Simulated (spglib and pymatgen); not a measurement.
**KHg11: a form to analyse**

Space group Pm-3m (No. 221); a = 10.154 Å, b = 10.154 Å, c = 10.154 Å, α = 90.00°, β = 90.00°, γ = 90.00°

```csv
atom,site,symmetry,x,y,z
K,3d,4/mm.m,0.0000,0.0000,0.5000
Hg,8g,.3m,0.1526,0.1526,0.1526
Hg,12i,m.m2,0.0000,0.3445,0.3445
Hg,12j,m.m2,0.2663,0.2663,0.5000
Hg,1b,m-3m,0.5000,0.5000,0.5000
```

Primitive lattice vectors (Å):
```
10.1544   0.0000   0.0000
 0.0000  10.1544   0.0000
 0.0000   0.0000  10.1544
```

**Question.** Give the reciprocal lattice vectors (with 2π) and the volume of the Brillouin zone.

**Answer.** rows in 1/Å:
```
0.6188  0.0000  0.0000
0.0000  0.6188  0.0000
0.0000  0.0000  0.6188
```

Zone volume 0.2369 Å⁻³.

**Question.** Reduce the Γ-centred 3×3×3 Monkhorst–Pack mesh by symmetry and time reversal: how many points are left?

**Answer.** 4 of 27.

Coordinates from mp-11952 of the Materials Project (computed, not measured). Analysis: spglib and pymatgen, 0.01 Å.
